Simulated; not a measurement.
Si (diamond structure): (111) film, 30 layers, monofluoride, F-ended, cell Si30F2. By PBE the gap is 0.65 eV, the top filled level lies 6.59 eV and the lowest empty one 5.94 eV under the vacuum level. Spin-orbit coupling is left out.

Problem. What changes when each F of the ending is replaced by Cl and the atoms relax?

Solution. Cl: gap 0.67 eV, levels 5.74 and 5.07 eV under vacuum.
